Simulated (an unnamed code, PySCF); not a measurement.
Reaction (SMILES): COC=O [methyl formate] -> CC(=O)O
Geometries: B3LYP-D3(BJ)/def2-TZVP minima from the unnamed code, one conformer each, not searched for the lowest.

Property: isomerisation energy (0 K, with B3LYP-D3(BJ) harmonic zero-point energies from PySCF), in kcal/mol. Cores are frozen in the correlated levels unless marked. No spin-orbit coupling. Non-relativistic. Basis-set limits of correlation are two-point, X^-3; Hartree-Fock from the larger set. [CCSD(T)-MP2]/basis is that difference in the basis named.

```csv
level,program,isomerisation energy (kcal/mol)
HF-D4/def2-TZVPD,PySCF + dftd4,?
r2SCAN-D3(BJ)/def2-TZVPD,unnamed code + dftd3,-17.1
r2SCAN-D4/def2-TZVPD,unnamed code + dftd4,-17.1
SCS-MP2/aug-cc-pVDZ,unnamed code,-17.1
SCS-MP2/cc-pVTZ,unnamed code,-16.3
SCS-MP2/cc-pwCVTZ,unnamed code,-16.3
CCSD/STO-3G,unnamed code,-4.3
CCSD/6-31G*,unnamed code,?
CCSD/cc-pVDZ,unnamed code,?
"RI-MP2/CBS(aug-cc-pVTZ,aug-cc-pVQZ)+[CCSD(T)-MP2]/aug-cc-pVTZ",unnamed code,-17.1
```

Q: Some entries are withheld; supply them.

A: 
- HF-D4/def2-TZVPD, isomerisation energy (kcal/mol): -16.1
- CCSD/6-31G*, isomerisation energy (kcal/mol): -14.0
- CCSD/cc-pVDZ, isomerisation energy (kcal/mol): -16.8
